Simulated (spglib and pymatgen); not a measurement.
Space group P-31c (No. 163); a = 5.1356 Å, b = 5.1356 Å, c = 9.8782 Å, α = 90.00°, β = 90.00°, γ = 120.00°

| atom | site | symmetry | x | y | z |
|---|---|---|---|---|---|
| Gd | 2b | -3.. | 0.0000 | 0.0000 | 0.0000 |
| Cr | 2c | 3.2 | 0.3333 | 0.6667 | 0.2500 |
| Te | 2d | 3.2 | 0.6667 | 0.3333 | 0.2500 |
| O | 12i | 1 | 0.3689 | 0.0089 | 0.3583 |

Q: Compute the powder pattern for Cu Kα radiation (λ = 1.54184 Å).

A: Simulated powder pattern, Cu Kα, λ = 1.54184 Å (kinematic, ideal powder, no thermal factors, no anomalous dispersion; the 30 strongest lines at most, above 1 %, up to 2θ = 90°):

```json
[
 {"2θ (°)": "17.96", "d (Å)": "4.939", "I/Imax (%)": "1.9", "hkl": "(0002)"},
 {"2θ (°)": "19.96", "d (Å)": "4.448", "I/Imax (%)": "4.6", "hkl": "(1 0 -1 0)"},
 {"2θ (°)": "21.92", "d (Å)": "4.055", "I/Imax (%)": "11", "hkl": "(1 0 -1 1)"},
 {"2θ (°)": "26.98", "d (Å)": "3.305", "I/Imax (%)": "100", "hkl": "(1 0 -1 2)"},
 {"2θ (°)": "33.87", "d (Å)": "2.646", "I/Imax (%)": "3.1", "hkl": "(1 0 -1 3)"},
 {"2θ (°)": "34.94", "d (Å)": "2.568", "I/Imax (%)": "34", "hkl": "(1 1 -2 0)"},
 {"2θ (°)": "36.38", "d (Å)": "2.470", "I/Imax (%)": "7.3", "hkl": "(0004)"},
 {"2θ (°)": "39.56", "d (Å)": "2.278", "I/Imax (%)": "3.7", "hkl": "(2 -1 -1 2)+(1 1 -2 2)"},
 {"2θ (°)": "40.57", "d (Å)": "2.224", "I/Imax (%)": "2.3", "hkl": "(2 0 -2 0)"},
 {"2θ (°)": "41.63", "d (Å)": "2.169", "I/Imax (%)": "1.7", "hkl": "(2 0 -2 1)"},
 {"2θ (°)": "41.84", "d (Å)": "2.159", "I/Imax (%)": "3.0", "hkl": "(1 0 -1 4)"},
 {"2θ (°)": "44.69", "d (Å)": "2.028", "I/Imax (%)": "24", "hkl": "(2 0 -2 2)"},
 {"2θ (°)": "49.46", "d (Å)": "1.843", "I/Imax (%)": "1.2", "hkl": "(2 0 -2 3)"},
 {"2θ (°)": "50.55", "d (Å)": "1.806", "I/Imax (%)": "1.0", "hkl": "(1 0 -1 5)"},
 {"2θ (°)": "51.33", "d (Å)": "1.780", "I/Imax (%)": "38", "hkl": "(2 -1 -1 4)+(1 1 -2 4)"},
 {"2θ (°)": "54.59", "d (Å)": "1.681", "I/Imax (%)": "1.2", "hkl": "(2 1 -3 0)"},
 {"2θ (°)": "55.45", "d (Å)": "1.657", "I/Imax (%)": "1.6", "hkl": "(3 -1 -2 1)+(2 1 -3 1)"},
 {"2θ (°)": "57.95", "d (Å)": "1.591", "I/Imax (%)": "23", "hkl": "(3 -1 -2 2)+(2 1 -3 2)"},
 {"2θ (°)": "59.91", "d (Å)": "1.544", "I/Imax (%)": "9.8", "hkl": "(1 0 -1 6)"},
 {"2θ (°)": "61.98", "d (Å)": "1.497", "I/Imax (%)": "1.3", "hkl": "(3 -1 -2 3)+(2 1 -3 3)"},
 {"2θ (°)": "62.67", "d (Å)": "1.483", "I/Imax (%)": "12", "hkl": "(3 0 -3 0)"},
 {"2θ (°)": "67.39", "d (Å)": "1.390", "I/Imax (%)": "1.2", "hkl": "(2 1 -3 4)+(3 -1 -2 4)"},
 {"2θ (°)": "71.27", "d (Å)": "1.323", "I/Imax (%)": "6.6", "hkl": "(2 0 -2 6)"},
 {"2θ (°)": "73.81", "d (Å)": "1.284", "I/Imax (%)": "4.2", "hkl": "(2 2 -4 0)"},
 {"2θ (°)": "74.68", "d (Å)": "1.271", "I/Imax (%)": "6.6", "hkl": "(3 0 -3 4)"},
 {"2θ (°)": "77.27", "d (Å)": "1.235", "I/Imax (%)": "1.9", "hkl": "(0008)"},
 {"2θ (°)": "80.21", "d (Å)": "1.197", "I/Imax (%)": "9.2", "hkl": "(3 1 -4 2)+(4 -1 -3 2)"},
 {"2θ (°)": "81.90", "d (Å)": "1.176", "I/Imax (%)": "8.5", "hkl": "(2 1 -3 6)+(3 -1 -2 6)"},
 {"2θ (°)": "85.18", "d (Å)": "1.139", "I/Imax (%)": "8.1", "hkl": "(2 2 -4 4)+(4 -2 -2 4)"},
 {"2θ (°)": "87.70", "d (Å)": "1.113", "I/Imax (%)": "5.9", "hkl": "(1 1 -2 8)+(2 -1 -1 8)"}
]
```

Coordinates from mp-1188719 of the Materials Project (computed, not measured). (spglib and pymatgen; tolerance 0.01 Å.)
